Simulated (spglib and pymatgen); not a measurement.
## Ce2(CN2)3 structure problem

Here is the system:

```xyz
11
Lattice="7.5104 -1.9942 0.0000 7.5104 1.9942 0.0000 -0.6131 0.0000 5.3255" Properties=species:S:1:pos:R:3 pbc="T T T"
Ce    12.7331     0.0000     2.2713
Ce     1.6745     0.0000     3.0542
C      4.3562     0.0000     4.8188
C     10.0514     0.0000     0.5067
C      0.0000     0.0000     0.0000
N     10.1738     0.0000     1.7426
N      4.2339     0.0000     3.5830
N      9.3525     0.0000     4.6204
N      5.0552     0.0000     0.7052
N     14.3908     0.0000     4.0982
N      0.0169     0.0000     1.2274
```

Problem. Determine the space group and list the independent atoms.

Solution. Monoclinic, point group 2/m, Pearson symbol mS22; the primitive cell holds 11 atoms. Sites, in one of the equivalent choices of origin:

Space group C2/m (No. 12); a = 15.021 Å, b = 3.988 Å, c = 5.361 Å, α = γ = 90.00°, β = 96.57°

```csv
atom,site,symmetry,x,y,z
Ce,4i,m,0.1349,0.0000,0.5735
C,4i,m,0.1731,0.5000,0.0951
C,2a,2/m,0.0000,0.0000,0.0000
N,4i,m,0.3093,0.0000,0.6728
N,4i,m,0.3419,0.0000,0.1324
N,4i,m,0.0105,0.0000,0.2305
```

Coordinates from mp-1213867 of the Materials Project (computed, not measured). By spglib and pymatgen, symprec 0.01 Å.
